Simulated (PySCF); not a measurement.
Gas-phase reaction: SiH3 + CH3 → H2CSiH2 + H2

Energies from PySCF, thermal terms from the rigid-rotor harmonic-oscillator model, ideal gas at 1 bar. † marks an energy on the PBE0/def2-TZVP geometry and frequencies; other levels use their own. Open shells (unrestricted): SiH3 (multiplicity 2), CH3 (multiplicity 2); the rest are closed-shell singlets. H2CSiH2: computed as isolated molecules; such fragments, hydroxides, amides, oligomers or adducts are transient or little studied in the gas.

```
level               ΔH°(298 K), kJ
------------------  --------------
BLYP/def2-TZVP†               -143
HF/def2-TZVP†                  -10
M06-2X/def2-TZVP†       (withheld)
PBE/def2-SVP            (withheld)
r2SCAN/def2-TZVP†       (withheld)
LDA/def2-TZVP†                -181
ωB97M-V/def2-TZVP†            -149
```

Problem. Complete the blanks.

Solution. 
- M06-2X/def2-TZVP†, ΔH°(298 K), kJ: -141
- PBE/def2-SVP, ΔH°(298 K), kJ: -137
- r2SCAN/def2-TZVP†, ΔH°(298 K), kJ: -116
